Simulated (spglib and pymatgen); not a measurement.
## SrLaCuS3: a form to analyse

Space group Pnma (No. 62); a = 11.2306 Å, b = 4.1370 Å, c = 11.6532 Å, α = 90.00°, β = 90.00°, γ = 90.00°

```json
[
 {"atom": "Sr", "site": "4c", "symmetry": ".m.", "x": "0.1813", "y": "0.7500", "z": "0.4923"},
 {"atom": "La", "site": "4c", "symmetry": ".m.", "x": "0.4897", "y": "0.2500", "z": "0.3169"},
 {"atom": "Cu", "site": "4c", "symmetry": ".m.", "x": "0.2448", "y": "0.2500", "z": "0.7117"},
 {"atom": "S", "site": "4c", "symmetry": ".m.", "x": "0.2236", "y": "0.2500", "z": "0.3043"},
 {"atom": "S", "site": "4c", "symmetry": ".m.", "x": "0.0508", "y": "0.2500", "z": "0.6412"},
 {"atom": "S", "site": "4c", "symmetry": ".m.", "x": "0.1162", "y": "0.7500", "z": "0.0587"}
]
```

Task: Which reflections appear in the electron diffraction pattern down [111]?

Result: one of each Friedel pair, out to 0.61 1/Å (kinematic intensities, thin crystal, no double diffraction; above 0.5 % of the strongest):

```tsv
hkl	g (1/Å)	d (Å)	I (%)
1 0 -1	0.124	8.087	4.4
2 0 -2	0.247	4.043	40
0 1 -1	0.257	3.899	25
1 1 -2	0.310	3.231	94
2 -1 -1	0.312	3.202	57
3 0 -3	0.371	2.696	12
2 1 -3	0.395	2.528	25
3 -1 -2	0.399	2.506	100
3 1 -4	0.498	2.010	59
1 -2 1	0.499	2.004	0.9
4 -1 -3	0.502	1.994	2.3
0 2 -2	0.513	1.949	13
1 2 -3	0.555	1.802	19
3 -2 -1	0.559	1.789	23
4 1 -5	0.608	1.645	1.4
5 -1 -4	0.612	1.634	2.4
```

Structure: Materials Project mp-1218223, relaxed with DFT. Analysis: spglib and pymatgen, 0.01 Å.
